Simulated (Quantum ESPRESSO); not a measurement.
CsGaH₄, space group P4₂/nmc (No. 137):

```
CELL_PARAMETERS angstrom
      5.56458     0.00000     0.00000
      0.00000     5.56458     0.00000
      0.00000     0.00000     7.77418
ATOMIC_POSITIONS crystal
  Cs 0.50000 0.50000 0.00000
  Cs 0.00000 0.00000 0.50000
  Ga 0.00000 0.00000 0.00000
  Ga 0.50000 0.50000 0.50000
  H  0.00000 0.76663 0.88219
  H  0.73337 0.50000 0.38219
  H  0.00000 0.23337 0.88219
  H  0.26663 0.50000 0.38219
  H  0.50000 0.73337 0.61781
  H  0.23337 0.00000 0.11781
  H  0.50000 0.26663 0.61781
  H  0.76663 0.00000 0.11781
```
The geometry is a computed Materials Project entry, not a measured one. It is CsGaH4 in P4₂/nmc; whether this form has been observed was not checked. Stability against distortions was not tested. Forces on the atoms reach 0.11 eV/Å at this level.

| site | Wyckoff letter | site symmetry |
|---|---|---|
| Cs | b | -4m2 |
| Ga | a | -4m2 |
| H | g | m |

Cores are frozen. Against all-electron runs on small test molecules, this scheme's |Vzz| missed by −3 to +1 % on H. Cs had no test against all-electron runs. Spin–orbit coupling is left out, a limit on Cs.

Task: Where does symmetry force the field gradient to vanish or to be axial, and what does PBE PAW (JTH datasets; density from pw.x of a modified build of Quantum ESPRESSO, gradients reconstructed from it by a script) give?

Result: 
```tsv
site	by symmetry	Vzz (a.u.)	η_Q
Cs	axial, η = 0 (an axis of order 3 or more)	-0.068	0.00
Ga	axial, η = 0 (an axis of order 3 or more)	under 0.02	–
H	η is free	0.099	0.00
```
